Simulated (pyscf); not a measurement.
Structures and frequencies: ωB97X-D3(BJ)/def2-SVP in PySCF.

Q: H₃Si–SiH₂–GeH₃ + water (H₂O) + hydrogen fluoride (HF) -> HO–SiH(SiH₃)–GeH₃ + hydrogen (H₂) + hydrogen fluoride (HF)
Surface: singlet. Broken: H–Si, H–O, F–H. Formed: O–Si, H–H, F–H. Give ΔE‡ and ΔE from M06-2X/def2-TZVP, relative to the separated reactants.

A: ΔE‡ = 20.0 kcal/mol, ΔE = -14.7 kcal/mol. ωB97M-D3(BJ)/def2-TZVP gives 20.4 kcal/mol and -12.5 kcal/mol. Zero-point energy shifts the barrier by +1.8 kcal/mol. It is a multi-bond step, with an imaginary mode of 1035i cm⁻¹. On the reactant side the descent ends in a complex, 8.0 kcal/mol under the separated species and 28.5 kcal/mol under the saddle at ωB97X-D3(BJ)/def2-TZVP. On the product side the descent ends in a bound adduct (not fully relaxed), 10.6 kcal/mol under the separated species and 44.1 kcal/mol under the saddle at ωB97X-D3(BJ)/def2-TZVP. One saddle was located; it need not be the lowest between these sides. Elements up to Kr have no core potential and no relativistic terms here.
